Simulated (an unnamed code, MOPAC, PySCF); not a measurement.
Spectroscopic constants of TaP, closed-shell singlet (lowest of 2S+1 = 1, 3, 5, 7, 9 at CCSD(T)/def2-TZVPP on PBE0 minima; our sources give no spin for the ground state, which may be another). No spin–orbit coupling.

Seven points along R, fitted to fifth degree in 1/R; most abundant isotopes. Runs in def2 and cc sets follow the lowest solution found near the PBE0 minimum. The singlet is held restricted. HF and MP2 rows in def2 and cc sets belong to the determinant that coupled cluster picked by its CCSD energy.

Run with the unnamed code (Gaussian orbitals); MOPAC for PM6 (differences of heats of formation); PySCF for LANL2DZ rows.  In def2 rows elements past Kr take small-core potentials, without spin–orbit coupling.

```
level                                r_e (Å)  ω_e (cm⁻¹)  α_e (cm⁻¹)  ω_e x_e (cm⁻¹)  dipole (D)
-----------------------------------  -------  ----------  ----------  --------------  ----------
PM6                                    2.125         797     0.00013            0.51           -
HF/def2-TZVPP                          2.089         630     0.00033            0.96           -
HF/def2-QZVPP                          2.088         629     0.00033            0.97           -
SVWN5/def2-TZVPP                       2.116         565     0.00042             1.2        2.97
PBE/def2-TZVPP                         2.131         552     0.00042             1.2        3.06
BP86/LANL2DZ                           2.165         545     0.00044             1.3        3.05
r2SCAN/def2-TZVPP                      2.118         571     0.00041             1.2        3.24
B97M-V/def2-TZVPP                      2.119         571     0.00041             1.2        3.17
B3LYP/LANL2DZ                          2.155         562     0.00042             1.3        3.40
B3LYP/def2-TZVPP                       2.122         566     0.00041             1.2        3.28
PBE0/def2-TZVPP                        2.107         585     0.00039             1.1        3.42
BHLYP/def2-TZVPP                       2.098         601     0.00037             1.1        3.70
CAM-B3LYP/def2-TZVPP                   2.100         596     0.00038             1.1        3.65
wB97X-V/def2-TZVPP                     2.091         613     0.00036             1.0        3.94
wB97M-V/def2-TZVPP                     2.095         605     0.00037             1.1        3.68
B2PLYP/def2-TZVPP                      2.149         520     0.00051             1.6           -
MP2/def2-TZVPP                         2.165         494     0.00060             2.1           -
MP2/def2-QZVPP                         2.156         499     0.00059             2.1           -
MP2/CBS(def2-TZVPP, def2-QZVPP)        2.151         504     0.00058             2.1           -
SCS-MP2/def2-TZVPP                     2.160         505     0.00056             2.0           -
SCS-MP2/def2-QZVPP                     2.152         510     0.00056             2.0           -
CCSD/def2-TZVPP                        2.121         577     0.00039             1.2           -
CCSD/def2-QZVPP                        2.113         582     0.00039             1.2           -
CCSD(T)/def2-TZVPP                     2.145         543     0.00043             1.3           -
CCSD(T)/def2-QZVPP                     2.136         548     0.00043             1.3           -
CCSD(T)/CBS(def2-TZVPP, def2-QZVPP)    2.130         553     0.00043             1.3           -
```

Correlated levels freeze the inner cores; with def2 sets outer-core shells near the valence are correlated too. CBS(a, b) extrapolates the correlation energy as X⁻³ and adds the Hartree–Fock energy of set b. Rows in LANL2DZ carry no dispersion term and start afresh at each structure. LANL2DZ brings its own core potentials from Na on. The state that PM6 reach isn't checked.

Doubts at one or more of the structures used: a restricted determinant that unrestricted orbitals would lower (HF/def2-TZVPP, HF/def2-QZVPP, B2PLYP/def2-TZVPP, MP2/def2-TZVPP, MP2/def2-QZVPP, MP2/CBS(def2-TZVPP, def2-QZVPP), SCS-MP2/def2-TZVPP, SCS-MP2/def2-QZVPP, CCSD/def2-TZVPP, CCSD/def2-QZVPP, CCSD(T)/def2-TZVPP, CCSD(T)/def2-QZVPP, CCSD(T)/CBS(def2-TZVPP, def2-QZVPP)).

The unnamed code is a first-principles code.
